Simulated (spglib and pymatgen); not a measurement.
Sn₄Pd structure problem

```yaml
crystal:
  lattice:
    - [3.23235, -5.80466, 0.00000]
    - [3.23235, 5.80466, 0.00000]
    - [0.00000, 0.00000, 6.44536]
  atoms:
    - { symbol: Sn, position: [0.20292, 0.45532, 0.33032] }
    - { symbol: Sn, position: [0.79708, 0.54468, 0.33032] }
    - { symbol: Sn, position: [0.45532, 0.20292, 0.66968] }
    - { symbol: Sn, position: [0.54468, 0.79708, 0.66968] }
    - { symbol: Sn, position: [0.29708, 0.04468, 0.16968] }
    - { symbol: Sn, position: [0.70292, 0.95532, 0.16968] }
    - { symbol: Sn, position: [0.04468, 0.29708, 0.83032] }
    - { symbol: Sn, position: [0.95532, 0.70292, 0.83032] }
    - { symbol: Pd, position: [0.50000, 0.50000, 0.00000] }
    - { symbol: Pd, position: [0.00000, 0.00000, 0.50000] }
```

Task: Write the same structure as an XYZ file.

Result: 
```xyz
10
Lattice="3.2323 -5.8047 0.0000 3.2323 5.8047 0.0000 0.0000 0.0000 6.4454" Properties=species:S:1:pos:R:3 pbc="T T T"
Sn     2.1277     1.4651     2.1290
Sn     4.3370    -1.4651     2.1290
Sn     2.1277    -1.4651     4.3163
Sn     4.3370     1.4651     4.3163
Sn     1.1047    -1.4651     1.0936
Sn     5.3600     1.4651     1.0936
Sn     1.1047     1.4651     5.3517
Sn     5.3600    -1.4651     5.3517
Pd     3.2323     0.0000     0.0000
Pd     0.0000     0.0000     3.2227
```

Coordinates from mp-2128 of the Materials Project (computed, not measured). By spglib and pymatgen, symprec 0.01 Å.
